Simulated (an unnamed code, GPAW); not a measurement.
# SrZrO3 (001), ZrO2 faces, 2 units: simulated STM images, part 2 of 3

Aim: Tersoff-Hamann images of SrZrO3 (001), ZrO2 faces, 2 units at several biases.

GPAW 26.7.0 and the unnamed code; unnamed-code plane waves; layer without images along its normal, relaxation of atoms and in-plane cell (the session's first sound run).

So far. Step 2 (Relaxing the atoms): The relaxation lowered the energy of the cell by 0.256 eV.

## Step 3: The slab's potential

The work function is the vacuum plateau of the electrostatic potential less the Fermi level; a dipole layer lets the two faces have plateaus of their own.

This step: GPAW, PAW setups; slab in vacuum (GPAW 26.7.0).

The cell differs from the one that the last finished run ended in (c 40.200 → 26.148 Å).

The input, run.py:

```python
import json
import numpy as np
from ase import Atoms
from ase.dft.stm import STM
from gpaw import GPAW, PW

slab = Atoms(
    ['Zr', 'O', 'O', 'Sr', 'O', 'Zr', 'O', 'O', 'Sr', 'O', 'Zr', 'O', 'O'],
    positions=[
        [2.07515, 2.07515, 9.00701],
        [-0.00000, 2.07515, 9.00000],
        [2.07515, -0.00000, 9.00000],
        [-0.00000, 0.00000, 10.85487],
        [2.07515, 2.07515, 10.97513],
        [2.07515, 2.07515, 13.07374],
        [0.00000, 2.07515, 13.07374],
        [2.07515, 0.00000, 13.07374],
        [-0.00000, -0.00000, 15.29260],
        [2.07515, 2.07515, 15.17234],
        [2.07515, 2.07515, 17.14046],
        [0.00000, 2.07515, 17.14747],
        [2.07515, 0.00000, 17.14747]],
    cell=[[4.15029, -0.0, 0.0], [-0.0, 4.15029, 0.0], [0.0, 0.0, 26.1475]],
    pbc=[True, True, False])

slab.calc = GPAW(mode=PW(500), xc='PBE', kpts={'size': (7, 7, 1), 'gamma': True},
                 occupations={'name': 'fermi-dirac', 'width': 0.05}, nbands='140%',
                 convergence={'density': 1e-05}, maxiter=200,
                 poissonsolver={'dipolelayer': 'xy'},
                 symmetry={'tolerance': 1e-3}, txt='slab.txt')
result = {}
energy = slab.get_potential_energy()
fermi = slab.calc.get_fermi_level()
v = slab.calc.get_electrostatic_potential().mean((0, 1)) - fermi
n = slab.calc.get_pseudo_density().mean((0, 1))
L = slab.cell[2, 2]
z = np.arange(len(v)) * L / len(v)
low, high = slab.positions[:, 2].min(), slab.positions[:, 2].max()
below, above = np.interp([low - 6.8, high + 6.8], z, v)
slopes = [np.interp(x, z, np.gradient(v, z)) for x in (low - 6.8, high + 6.8)]
eps = np.array([[slab.calc.get_eigenvalues(k, s) for k in range(len(slab.calc.get_ibz_k_points()))]
                for s in range(slab.calc.get_number_of_spins())]) - fermi
top, bottom = eps[eps < 0].max(), eps[eps > 0].min()
dipole = slab.get_dipole_moment()[2]
print(f'energy {energy:.4f} eV, Fermi level {fermi:.4f} eV, dipole {dipole:.5f} e A')
print(f'potential 6.8 A off the faces, from the Fermi level: lower {below:.4f} eV, upper {above:.4f} eV')
print(f'slope of the potential there: lower {slopes[0]:.5f}, upper {slopes[1]:.5f} eV/A')
print(f'nearest levels on the mesh: {top:.4f} and {bottom:.4f} eV')
print('magnetic moment', round(slab.get_magnetic_moment(), 3))
result.update(energy=energy, fermi=fermi, dipole=dipole, below=below, above=above, slopes=slopes, edges=[top, bottom],
              z=z.tolist(), v=v.tolist(), n=n.tolist(), positions=slab.positions.tolist(),
              forces=slab.get_forces(apply_constraint=False).tolist(), moments=slab.get_magnetic_moments().tolist())

# Images need the states of the whole zone, up to time reversal
slab.calc = slab.calc.fixed_density(symmetry={'point_group': False}, txt='states.txt',
                                    convergence={'bands': 'CBM+1.3'})
stm = STM(slab)
result['stm'] = []
for bias in [-1.0, 1.0]:
    height = high + 3.5
    current = stm.get_averaged_current(bias, height)
    x, y, h = stm.scan(bias, current)
    i, f = divmod(height / L * stm.ldos.shape[2], 1)
    I = abs((1 - f) * stm.ldos[:, :, int(i)] + f * stm.ldos[:, :, int(i) + 1])
    print(f'bias {bias} V: mean current at 3.5 A {current:.4e}, corrugation {np.ptp(h):.4f} A')
    result['stm'].append(dict(bias=bias, current=current, h=(h - high).tolist(), I=I.tolist()))
json.dump(result, open('result.json', 'w'))
```

On the command line:

```console
$ OMP_NUM_THREADS=1 OPENBLAS_NUM_THREADS=1 python run.py
```

Numbers of over 12 decimals in the logs are rounded to 6 here.

The log of the run:

```text
energy -104.7828 eV, Fermi level 0.9277 eV, dipole -0.00111 e A
potential 6.8 A off the faces, from the Fermi level: lower 3.3073 eV, upper 3.3194 eV
slope of the potential there: lower -0.00063, upper 0.00063 eV/A
nearest levels on the mesh: -1.2540 and 1.7639 eV
magnetic moment 0.0
bias -1.0 V: mean current at 3.5 A 0.0000e+00, corrugation 0.0000 A
bias 1.0 V: mean current at 3.5 A 0.0000e+00, corrugation 0.0000 A
```

Numbers from this step:

* dipole along the normal: -0.001109 e·Å
* levels nearest the Fermi level on the mesh: -1.254, 1.764 eV from the Fermi level
* upper work function: 3.319 eV
* lower work function: 3.307 eV
* upper ionisation energy: 4.573 eV

The electrostatic potential energy of an electron (without an applied field's), less the Fermi level, planar mean oscillates, so the rows of the table below give means over windows of 2.03 Å about each position, cut where the curve ends. Its maxima inside the range that stand out by 2 % of the span (Å: eV): 10.0: -2.15, 12.0: -0.102, 14.1: -0.100, 16.2: -2.14. Its minima: 9.0: -20.3, 10.9: -15.3, 13.1: -20.3, 15.2: -15.3, 17.1: -20.3.

Table of electrostatic potential energy of an electron (without an applied field's), less the Fermi level, planar mean by z; means over each step:

| z (Å) | electrostatic potential energy of an electron (without an applied field's), less the Fermi level, planar mean (eV) |
| --- | --- |
| 1.01 | 3.31 |
| 3.04 | 3.31 |
| 5.08 | 3.30 |
| 7.11 | 2.86 |
| 9.14 | -8.24 |
| 11.17 | -6.56 |
| 13.20 | -7.99 |
| 15.23 | -6.81 |
| 17.26 | -7.78 |
| 19.29 | 3.10 |
| 21.32 | 3.32 |
| 23.35 | 3.32 |
| 25.38 | 3.32 |

Pseudo valence density, planar mean against z:

| z (Å) | pseudo valence density, planar mean (e/Å³) |
| --- | --- |
| 5.5 | 7.4e-5 |
| 6.0 | 2.8e-4 |
| 6.5 | 0.00113 |
| 7.0 | 0.00448 |
| 7.5 | 0.0198 |
| 8.0 | 0.109 |
| 8.5 | 0.568 |
| 9.0 | 1.38 |
| 9.5 | 0.587 |
| 10.0 | 0.239 |
| 10.5 | 0.511 |
| 11.0 | 0.802 |
| 11.5 | 0.343 |
| 12.0 | 0.142 |
| 12.5 | 0.473 |
| 13.0 | 1.37 |
| 13.5 | 0.722 |
| 14.0 | 0.177 |
| 14.5 | 0.233 |
| 15.0 | 0.695 |
| 15.5 | 0.665 |
| 16.0 | 0.268 |
| 16.5 | 0.393 |
| 17.0 | 1.29 |
| 17.5 | 0.870 |
| 18.0 | 0.176 |
| 18.5 | 0.0323 |
| 19.0 | 0.00673 |
| 19.5 | 0.00168 |
| 20.0 | 4.2e-4 |
| 20.5 | 1.1e-4 |

Force by atom:

| atom | x (eV/Å) | y (eV/Å) | z (eV/Å) | size |
| --- | --- | --- | --- | --- |
| Zr1 | 0.000 | 0.000 | 0.138 | 0.138 |
| O2 | 0.000 | 0.000 | -0.043 | 0.043 |
| O3 | 0.000 | 0.000 | -0.043 | 0.043 |
| Sr4 | 0.000 | 0.000 | 0.020 | 0.020 |
| O5 | 0.000 | 0.000 | -0.050 | 0.050 |
| Zr6 | 0.000 | 0.000 | 0.000 | 0.000 |
| O7 | 0.000 | 0.000 | 0.000 | 0.000 |
| O8 | 0.000 | 0.000 | 0.000 | 0.000 |
| Sr9 | 0.000 | 0.000 | -0.020 | 0.020 |
| O10 | 0.000 | 0.000 | 0.050 | 0.050 |
| Zr11 | 0.000 | 0.000 | -0.138 | 0.138 |
| O12 | 0.000 | 0.000 | 0.043 | 0.043 |
| O13 | 0.000 | 0.000 | 0.043 | 0.043 |

The layer is gapped, so the Fermi level lies somewhere inside the gap, set by smearing and numerics, and these work functions are no property of the material; the band edges below the vacuum level are. The potential is flat to 6.3e-4 eV/Å where it is read, so the vacuum is wide enough. The geometry is the other program's minimum; here the largest force on a free atom is 0.14 eV/Å. At -1 and 1 V the search found no usable constant-current contour near the set height, since the window lies inside the gap and carries no current, so the printed corrugation is no image; it is left out.

## Step 4: A second plane-wave code

A second program with its own datasets checks the number independently.

This step: unnamed-code plane waves; slab in vacuum with a dipole correction (unnamed code).

The input, input.yaml:

```yaml
crystal:
  lattice:
    - [4.1502943762, 0.0, 0.0]
    - [0.0, 4.1502943762, 0.0]
    - [0.0, 0.0, 40.1999999981]
  atoms:
    - { symbol: Zr, position: [0.5, 0.5, 0.2247082935] }
    - { symbol: O, position: [0.0, 0.5, 0.2245339174] }
    - { symbol: O, position: [0.5, 0.0, 0.2245339174] }
    - { symbol: Sr, position: [0.0, 0.0, 0.2706749841] }
    - { symbol: O, position: [0.5, 0.5, 0.2736664817] }
    - { symbol: Zr, position: [0.5, 0.5, 0.3258706468] }
    - { symbol: O, position: [0.0, 0.5, 0.3258706468] }
    - { symbol: O, position: [0.5, 0.0, 0.3258706468] }
    - { symbol: Sr, position: [0.0, 0.0, 0.3810663095] }
    - { symbol: O, position: [0.5, 0.5, 0.3780748118] }
    - { symbol: Zr, position: [0.5, 0.5, 0.427033] }
    - { symbol: O, position: [0.0, 0.5, 0.4272073762] }
    - { symbol: O, position: [0.5, 0.0, 0.4272073762] }
kpoints:
  mp_grid: { grid: [7, 7, 1] }
hamiltonian:
  xc: pbe
scf:
  occupations: { method: fermi_dirac, width: 0.05 }
efield:
  axis: 3
  dipole_correction: true
  ramp_width: 0.05
output:
  forces: true
  band_densities: [{ e_range: [-1.0, 0] }, { e_range: [0, 1.0] }]
  write_potential: true
  write_density: true
  volumetric_format: npy
  elf: true
```

On the command line:

```console
$ dft run input.yaml --threads 4 --pin off --max-ram 8192MiB --backend cpu --events-out ev --progress --plain --runs-dir out
```

The log of the run:

```text
[...]
Crystal: 13 atoms, lattice volume = 692.443 Å³
Basis set: ecut = 420 eV, 13463 PW (Γ), exchange–correlation on 60×60×540 points (8 copies of the dense FFT grid, shifted against one another)
Bands: 65, of which v1, the nominal top of the filled ones, is band 52 counted from 1 (51 counted from 0)
Symmetry: 8 space group operations
k-points: 10 of 49
[...]
SCF iter   1: F=—  HF=-24200.245571 eV  |F-HF|=—  |Δ(HF+E_count)|=         —  Δρ=1.23e-3  dr2=8.99e-3  ethr=1.77e-3  p=-0.000 e·Å  D=-7.65e-9 V/Å  ΔV_dip=0.00 eV  dr2_dipole=4.29e-9  V_vac-E_F(+/−)=3.04/3.04 eV  ⟨swp⟩=10.5  Hψ=3385  notcnv=0  defer=2
efield: sawtooth ramp at fractional position 0.8009 (placed from the atoms, in the widest stretch of the axis that holds none; the zero of the levels goes with the place), width 0.0500; the density the first Hamiltonian is built on has a dipole p = -0.000 e·Å; the dipole correction subtracts the counter field D = -7.65e-9 V/Å, which shifts the + side's vacuum level by +0.00 eV against the − side's; the planar-averaged density in the ramp window peaks in size at 2.9e-7 e/Å³
[...]
SCF iter   2: F=—  HF=-24200.250282 eV  |F-HF|=—  |Δ(HF+E_count)|=   4.71e-3  Δρ=8.44e-4  dr2=3.51e-3  ethr=8.64e-6  p=-0.000 e·Å  D=-1.22e-5 V/Å  ΔV_dip=0.00 eV  dr2_dipole=5.10e-9  V_vac-E_F(+/−)=3.04/3.04 eV  ⟨swp⟩=3.0  Hψ=1521  notcnv=0  defer=30
[...]
SCF iter   8: F=-24200.251552 eV  HF=-24200.251552 eV  |F-HF|=9.39e-8  |Δ(HF+E_count)|=   4.47e-7  Δρ=2.48e-6  dr2=3.50e-8  ethr=9.62e-11  p=0.000 e·Å  D=1.57e-8 V/Å  ΔV_dip=-0.00 eV  dr2_dipole=9.32e-14  V_vac-E_F(+/−)=3.03/3.03 eV  ⟨swp⟩=24.2  Hψ=6568  notcnv=0
SCF 1 converged in 8 iterations: F = -24200.251552 eV  dr2 = 3.50e-8
[...]
WARN: The output density's exchange-correlation potential varies sharply where the density is thin. Do not read a vacuum level from v_tot or v_xc, or from such a field of the output density. On a cell that repeats whose density bears no net charge and no dipole along the vacuum's axis use v_es (v_loc + v_h of the components); under efield.dipole_correction with no amplitude use v_es + v_field, which holds any externa [...]
SCF converged after 8 iterations
Free energy (F): -24200.251552 eV
[...]
Internal energy: -24200.251552 eV  (E = F + TS)
E sigma→0 (E₀):  -24200.251552 eV
Fermi energy:    0.575260 eV
Dipole field:    D = -0.000000 V/Å  (p = -0.000001 e·Å, saw-weighted, corrected)
Work function:   Φ+ = 3.0264 eV   Φ− = 3.0264 eV
Levels:          The Fermi level and band energies are counted from a zero that moves with the ramp; work functions are not
[...]
--- Forces (eV/Å), atoms counted from 1 ---
  atom   1  Zr    -0.00000000     0.00000000    -0.00031775
  atom   2  O      0.00000000     0.00000000     0.00162692
  atom   3  O      0.00000000     0.00000000     0.00162692
  atom   4  Sr     0.00000000     0.00000000    -0.00145588
  atom   5  O     -0.00000000     0.00000000    -0.00099213
  atom   6  Zr     0.00000000     0.00000000    -0.00000422
  atom   7  O      0.00000000     0.00000000    -0.00000099
  atom   8  O      0.00000000     0.00000000    -0.00000099
  atom   9  Sr    -0.00000000     0.00000000     0.00145615
  atom  10  O      0.00000000     0.00000000     0.00099283
  atom  11  Zr    -0.00000000     0.00000000     0.00031979
  atom  12  O      0.00000000     0.00000000    -0.00162569
  atom  13  O     -0.00000000     0.00000000    -0.00162569
  max |Σ_I F_I| component: 7.20e-7 eV/Å
--- Band table (eV; the first three rows and the last of 10) ---
  k-point 0: bands = [... 48 lower, -1.4210, -1.4210, -1.4053, -1.4053, 2.0794, 2.0794, 2.1962, 2.2744, ... 9 higher]
  k-point 1: bands = [... 48 lower, -1.8571, -1.5927, -1.5439, -1.5212, 2.1210, 2.4420, 2.4775, 2.6278, ... 9 higher]
  k-point 2: bands = [... 48 lower, -1.7999, -1.7469, -1.7013, -1.6527, 2.2290, 2.8545, 2.9100, 2.9870, ... 9 higher]
  k-point 9: bands = [... 48 lower, -1.5767, -1.0589, -0.9668, -0.9658, 3.8505, 4.0496, 4.3584, 4.3885, ... 9 higher]
--- Band densities, each state counted as filled ---
  window                                       electrons  max residual (eV)  cut levels
  e_range: [-1, 0]                              0.000000                  -           0
  e_range: [0, 1]                               0.000000                  -           0
```

Run time: 11 s. Hardware: 4 threads; peak memory 1.5 GiB; 41 s of CPU time.

Numbers from this step:

```yaml
free_energy: -24200.2516 eV
symmetry_operations: 8
gap_on_the_k_mesh: 3.045 eV
upper_work_function: 3.026 eV
lower_work_function: 3.026 eV
dipole_along_the_normal: -7.84e-7 e·Å
dipole_field: -2.05e-7 V/Å
vacuum_level_above: 3.602 eV
vacuum_level_below: 3.602 eV
```

The electrostatic potential energy of an electron (with the applied field's), less the Fermi level, planar mean oscillates, so the rows of the table below give means over windows of 2.08 Å about each position, cut where the curve ends. Its maxima inside the range that stand out by 2 % of the span (Å: eV): 10.0: -2.41, 12.1: -0.412, 14.1: -0.405, 16.2: -2.41. Its minima: 9.1: -14.3, 10.9: -15.4, 13.1: -14.3, 15.3: -15.4, 17.1: -14.3.

Table of electrostatic potential energy of an electron (with the applied field's), less the Fermi level, planar mean by z; means over each step:

z (Å), electrostatic potential energy of an electron (with the applied field's), less the Fermi level, planar mean (eV) and a bar from the least value:
```
     1.04        3.0 ##############################
     3.12        3.0 ##############################
     5.20        3.0 ##############################
     7.28        2.3 ############################
     9.36       -7.7 #
    11.44       -7.0 ###
    13.52       -6.8 ###
    15.60       -8.1 
    17.68       -5.5 #######
    19.76        3.0 ##############################
    21.84        3.0 ##############################
    23.92        3.0 ##############################
    26.00        3.0 ##############################
    28.08        3.0 ##############################
    30.16        3.0 ##############################
    32.24        3.0 ##############################
    34.32        3.0 ##############################
    36.40        3.0 ##############################
    38.48        3.0 ##############################
```

The valence density, planar mean oscillates, so the rows of the table below give means over windows of 2.01 Å about each position, cut where the curve ends. Its maxima inside the range that stand out by 2 % of the span (Å: e/Å³): 9.1: 1.29, 11.0: 0.766, 13.1: 1.29, 15.2: 0.767, 17.1: 1.29. Its minima: 10.0: 0.235, 12.1: 0.144, 14.1: 0.143, 16.2: 0.235.

Valence density, planar mean against z; means over each step:

z (Å), valence density, planar mean (e/Å³) and a bar:
```
     5.02       0.00 
     7.03       0.02 #
     9.04       0.69 ##############################
    11.05       0.46 ####################
    13.06       0.68 ##############################
    15.07       0.46 ####################
    17.08       0.69 ##############################
    19.09       0.02 #
    21.10       0.00
```

E_range_-1_0. The planar mean of the window's density stays at 0 e/Å³ for height over the top atom from 1.5 to 7.9 Å.

The density is 0 e/Å³ all over the map of a1 and a2.

E_range_0_1. The planar mean of the window's density stays at 0 e/Å³ for height over the top atom from 1.5 to 7.9 Å.

The density is 0 e/Å³ all over the map of a1 and a2.

Electrostatic potential energy in the ca plane at fractional y = 0.500, with atoms of Zr and O within 0.2 Å of it. With pseudopotentials it is smooth inside the atoms' cores, unlike the true potential.

Ten even steps from '0' (-67 eV) to '9' (4 eV), each cell a mean:
```
95348999999953489999999633799999999999999999
98789999999987799999999977999999999999999999
88788999999987789999999877899999999999999999
74346897799753368987898533589999999999999999
40004863368510037843486200268999999999999999
40003752258500027742376100168999999999999999
62025875588631148965687311478999999999999999
86568999999875679999998766789999999999999999
98889999999988899999999988999999999999999999
96569999999975589999999855899999999999999999
84238999999942379999999522699999999999999999
```
Columns run along c (16.0 Å, from fractional 0.21 to 0.60 of the cell; values clipped at the 3rd and 97th percentile), rows up along a (4.2 Å). Atoms in or near the plane, at fractional coordinates: Zr at (0.22, 0.50), O at (0.22, 0.00), O at (0.27, 0.50), Zr at (0.33, 0.50), O at (0.33, 0.00), O at (0.38, 0.50), Zr at (0.43, 0.50), O at (0.43, 0.00).

[end of part 2 of 3]

[Logs are printed without paths, hosts, clocks, repeated set-up lines and the standing remarks that a program may print on its own settings, such as how far it seeks lower states.]

[Hosts, paths, dates, database ids (printed as entryN), source tags and the programs' standing remarks are cut or masked in the printed files.]
